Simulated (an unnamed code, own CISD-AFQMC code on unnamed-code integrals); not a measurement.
Members of the series Al-XY, Y = H; each row names its spin state. Isolated molecules, 0 K electronic values unless said otherwise. One relaxed conformer stands for each flexible species; it need not be the lowest. Strings in code marks are SMILES.

Quantity: adiabatic spin-state energy, in kJ/mol. HF references are unrestricted for open shells and restricted for singlets. The restricted reference of `[AlH2-]`, `[F][AlH-]`, `[AlH-][Cl]`, `[OH][AlH-]`, `N#[C][AlH-]` and `[AlH-][AlH2]` is unstable towards unrestricted orbitals. AFQMC values (own CISD-AFQMC code on the unnamed code integrals) carry a statistical error of up to ±1.47 kJ/mol (one standard error) and the bias of the phaseless constraint.

Level 1: composite: frozen-core CCSD(T) with HF/aug-cc-pVQZ and the correlation energy extrapolated as X^-3 from aug-cc-pVTZ and aug-cc-pVQZ, plus phaseless AFQMC minus CCSD(T) in aug-cc-pVDZ // B3LYP-D3(BJ)/def2-TZVPD (unnamed code)
Level 2: frozen-core CCSD(T)/aug-cc-pVQZ // B3LYP-D3(BJ)/def2-TZVPD (unnamed code)
Level 3: LC-ωPBE/aug-cc-pVTZ // B3LYP-D3(BJ)/def2-TZVPD (unnamed code)
Level 4: r2SCAN0/aug-cc-pVTZ // B3LYP-D3(BJ)/def2-TZVPD (unnamed code)

| species | level 2 | level 3 | level 4 |
|---|---|---|---|
| `N#[C][AlH-]`: multiplicity 3 minus multiplicity 1 | 80.4 | 55.8 | 46.9 |
| `[AlH-][Cl]`: multiplicity 3 minus multiplicity 1 | 107.2 | 83.2 | 75.7 |
| `[AlH-][AlH2]`: multiplicity 3 minus multiplicity 1 | 11.50 | -21.82 | -18.89 |
| `[OH][AlH-]`: multiplicity 3 minus multiplicity 1 | 104.5 | 83.8 | 73.6 |
| `[AlH2-]`: multiplicity 3 minus multiplicity 1 | 56.2 | 35.05 | 27.32 |
| `[F][AlH-]`: multiplicity 3 minus multiplicity 1 | 103.7 | 82.9 | 73.5 |

Problem. What does level 1 give for each?

Solution. 
- `N#[C][AlH-]`: multiplicity 3 minus multiplicity 1: 77.7
- `[AlH-][Cl]`: multiplicity 3 minus multiplicity 1: 107.3
- `[AlH-][AlH2]`: multiplicity 3 minus multiplicity 1: 10.38
- `[OH][AlH-]`: multiplicity 3 minus multiplicity 1: 102.0
- `[AlH2-]`: multiplicity 3 minus multiplicity 1: 57.1
- `[F][AlH-]`: multiplicity 3 minus multiplicity 1: 104.4
